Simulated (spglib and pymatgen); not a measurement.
Total pair distribution g(r) of the ideal crystal, all pairs weighted alike, broadened by a Gaussian of σ = 0.08 Å:

(r (Å), g(r)): (2.0, 0.00); (2.1, 0.08); (2.2, 0.58); (2.3, 1.80); (2.4, 3.19); (2.5, 3.98); (2.6, 3.17); (2.7, 1.30); (2.8, 1.21); (2.9, 0.91); (3.0, 1.04); (3.1, 0.85); (3.2, 0.67); (3.3, 0.25); (3.4, 0.02); (3.5, 0.00); (3.6, 0.00); (3.7, 0.01); (3.8, 0.18); (3.9, 0.90); (4.0, 1.97); (4.1, 2.35); (4.2, 1.82); (4.3, 1.45); (4.4, 0.69); (4.5, 0.84); (4.6, 0.80); (4.7, 1.12); (4.8, 1.56); (4.9, 1.23); (5.0, 1.04); (5.1, 1.06); (5.2, 1.40); (5.3, 0.91); (5.4, 0.55); (5.5, 0.49); (5.6, 0.48); (5.7, 0.76); (5.8, 0.47); (5.9, 0.57); (6.0, 0.93)

Task: Which structure gives this pair distribution?
(A) NdCo9Si2, I4₁/amd, origin choice 1 (No. 141), a = b = 9.6720 Å, c = 6.2686 Å, α = β = γ = 90.00°
(B) Nd3Co11B4, P6/mmm (No. 191), a = b = 5.1315 Å, c = 9.7341 Å, α = β = 90.00°, γ = 120.00°
(C) Nd(Co2B)6, R-3m, hexagonal axes (No. 166), a = b = 9.3872 Å, c = 7.3835 Å, α = β = 90.00°, γ = 120.00°
(D) Nd(MnCo2)4, I4/mmm (No. 139), a = b = 8.4564 Å, c = 4.5372 Å, α = β = γ = 90.00°

Result: D, Nd(MnCo2)4, I4/mmm (No. 139), a = b = 8.4564 Å, c = 4.5372 Å, α = β = γ = 90.00°

Other candidates: Nd(Co2B)6, DFT-relaxed, Materials Project mp-1105815; Nd3Co11B4, DFT-relaxed, Materials Project mp-5568; NdCo9Si2, DFT-relaxed, Materials Project mp-1191853.

The structure is the DFT-relaxed one (GGA, GGA+U or r2SCAN) of Materials Project entry mp-1104681. (spglib and pymatgen; tolerance 0.01 Å.)
